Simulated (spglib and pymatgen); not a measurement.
## Zn3S2O9: one structure

Data:

```
Zn3S2O9
1.0
    7.38890     0.00000     0.00000
    0.00000     6.65013     0.00000
   -3.69076     0.00000     7.01233
Zn S O
6 4 18
Cartesian
  0.00000   3.32507   0.00000
  0.00000   0.00000   0.00000
  5.56812   4.98760   1.80147
 -1.86997   1.66253   5.21087
  1.64838   4.98760   5.44718
  2.04977   1.66253   1.56515
 -1.46775   4.98760   5.00821
  5.16590   1.66253   2.00413
  2.22295   4.98760   2.10230
  1.47519   1.66253   4.91004
  6.45165   4.98760   0.05399
 -2.75350   1.66253   6.95834
  5.98738   0.47083   1.69558
 -2.28924   6.17930   5.31675
 -2.28924   3.79589   5.31675
  5.98738   2.85424   1.69558
  2.11391   0.46684   5.51310
  1.58423   6.18329   1.49924
  1.58423   3.79190   1.49924
  2.11391   2.85823   5.51310
  3.95848   1.66253   1.16615
 -0.26034   4.98760   5.84618
  4.75471   1.66253   3.41010
 -1.05656   4.98760   3.60224
  1.65288   1.66253   3.46900
  2.04527   4.98760   3.54333
  3.64625   4.98760   1.78464
  0.05189   1.66253   5.22769
```

Problem. What is the symmetry of this crystal? Give space group, standard cell and sites.

Solution. Monoclinic, point group 2/m, Pearson symbol mP28; the primitive cell holds 28 atoms. Sites, in one of the equivalent choices of origin:

Space group P2₁/m (No. 11); a = 7.389 Å, b = 6.650 Å, c = 7.924 Å, α = γ = 90.00°, β = 117.76°

```tsv
atom	site	symmetry	x	y	z
Zn	2a	-1	0.0000	0.0000	0.0000
Zn	2e	m	0.1181	0.2500	0.7431
Zn	2e	m	0.3889	0.2500	0.2232
S	2e	m	0.8419	0.2500	0.2858
S	2e	m	0.4506	0.7500	0.2998
O	2e	m	0.1230	0.2500	0.9923
O	4f	1	0.9311	0.0708	0.2418
O	4f	1	0.3212	0.5702	0.2138
O	2e	m	0.6188	0.2500	0.1663
O	2e	m	0.1136	0.7500	0.5137
O	2e	m	0.4708	0.2500	0.4947
O	2e	m	0.3794	0.2500	0.7455
```

The structure is the DFT-relaxed one (GGA, GGA+U or r2SCAN) of Materials Project entry mp-30986. (spglib and pymatgen; tolerance 0.01 Å.)
